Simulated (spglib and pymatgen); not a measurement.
Here is the system:

```
LuMoBrO4
1.0
    6.93791     0.00000     0.00000
   -0.68156     7.17022     0.00000
   -3.29614    -2.71782     9.89406
Lu Mo Br O
4 4 4 16
Cartesian
  2.13513  -1.27344   7.22266
  0.82508   5.72584   2.67140
 -0.35215   2.68559   7.59468
  3.31236   1.76682   2.29938
  4.04942   5.48743   1.32580
 -1.08922  -1.03503   8.56826
  2.89040   2.49338   6.20358
  0.06981   1.95903   3.69048
  0.11995  -1.36579   5.15481
  2.84025   5.81819   4.73926
 -2.41862   2.49394   9.74367
  5.37882   1.95846   0.15039
  0.89505   2.66159   9.45180
  2.06516   1.79081   0.44226
  5.65130   5.80758   2.02927
 -2.69109  -1.35518   7.86479
  3.41100   3.94786   1.97881
 -0.45079   0.50454   7.91525
 -0.52942   4.86631   8.05574
  3.48963  -0.41391   1.83832
 -2.36926   2.87420   6.63397
  5.32946   1.57821   3.26009
  2.47969   0.91063   6.91199
  0.48052   3.54178   2.98207
  2.83066   2.37573   4.41572
  0.12955   2.07667   5.47834
  1.68413   3.69162   6.96542
  1.27607   0.76079   2.92864
```

### Question
Determine the space group and list the independent atoms.

### Answer
Triclinic, point group -1, Pearson symbol aP28; the primitive cell holds 28 atoms. Sites, in one of the equivalent choices of origin:

Space group P-1 (No. 2); a = 6.938 Å, b = 7.203 Å, c = 10.777 Å, α = 102.83°, β = 107.81°, γ = 95.43°

| atom | site | symmetry | x | y | z |
|---|---|---|---|---|---|
| Lu | 2i | 1 | 0.6643 | 0.0991 | 0.7300 |
| Lu | 2i | 1 | 0.6207 | 0.3345 | 0.2324 |
| Mo | 2i | 1 | 0.2725 | 0.1839 | 0.8660 |
| Mo | 2i | 1 | 0.2280 | 0.4146 | 0.3730 |
| Br | 2i | 1 | 0.2655 | 0.0070 | 0.5210 |
| Br | 2i | 1 | 0.8099 | 0.2789 | 0.0152 |
| O | 2i | 1 | 0.3451 | 0.2667 | 0.0447 |
| O | 2i | 1 | 0.0008 | 0.1123 | 0.7949 |
| O | 2i | 1 | 0.6482 | 0.6264 | 0.2000 |
| O | 2i | 1 | 0.5925 | 0.0127 | 0.1858 |
| O | 2i | 1 | 0.0414 | 0.6550 | 0.6705 |
| O | 2i | 1 | 0.2722 | 0.6082 | 0.3014 |
| O | 2i | 1 | 0.3308 | 0.4995 | 0.5537 |
| O | 2i | 1 | 0.3460 | 0.2183 | 0.2960 |

Structure: Materials Project mp-1194285, relaxed with DFT. (spglib and pymatgen; tolerance 0.01 Å.)
